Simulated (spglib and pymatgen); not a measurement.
**BaDyFe2O5 in Pmma**

Space group Pmma (No. 51); a = 7.941 Å, b = 3.979 Å, c = 7.731 Å, α = β = γ = 90.00°

```tsv
atom	site	symmetry	x	y	z
Ba	2a	.2/m.	0.0000	0.0000	0.0000
Dy	2c	.2/m.	0.0000	0.0000	0.5000
Fe	2f	mm2	0.2500	0.5000	0.7369
Fe	2f	mm2	0.2500	0.5000	0.2777
O	4j	.m.	0.0057	0.5000	0.6827
O	2e	mm2	0.2500	0.0000	0.3168
O	2e	mm2	0.2500	0.0000	0.6836
O	2f	mm2	0.7500	0.5000	0.0139
```

Q: Decompose the zone-centre vibrations into irreducible representations and say which are IR or Raman active.

A: Point group mmm, 18 atoms in the primitive cell, 54 modes. Γ = 7Ag + B1g + 7B2g + 6B3g + 3Au + 11B1u + 8B2u + 11B3u. Acoustic: B1u + B2u + B3u. IR active: 10B1u + 7B2u + 10B3u. Raman active: 7Ag + B1g + 7B2g + 6B3g. Silent: 3Au. (Labels as in phonopy's character tables, standard setting.)

The structure is the DFT-relaxed one (GGA, GGA+U or r2SCAN) of Materials Project entry mp-24971. Analysis: spglib and pymatgen, 0.01 Å.
